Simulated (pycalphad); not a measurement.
Source of the numbers: pycalphad with the COST 507 light-alloy database (1999); pressure 1 atm. The data set is of 1999 and partly superseded. Amounts are mole fractions of atoms.

### Question
Give the equilibrium state of Al-21.98Zn-2.4Sn (wt.%) at 860 K.

### Answer
fcc, fraction 0.695, with 15.5 Zn, 0.10 Sn wt.%; liquid, fraction 0.305, with 34.2 Zn, 6.7 Sn wt.%.

### Question
Give the equilibrium state of Al-21.98Zn-2.4Sn (wt.%) at 360 K.

### Answer
fcc, fraction 0.901, with 3.6 Zn, <0.01 Sn wt.%; hcp (Zn), fraction 0.093, with 99.96 Zn, <0.01 Sn wt.%; bct (Sn), fraction 0.006, with 0.15 Zn, 99.83 Sn wt.%.
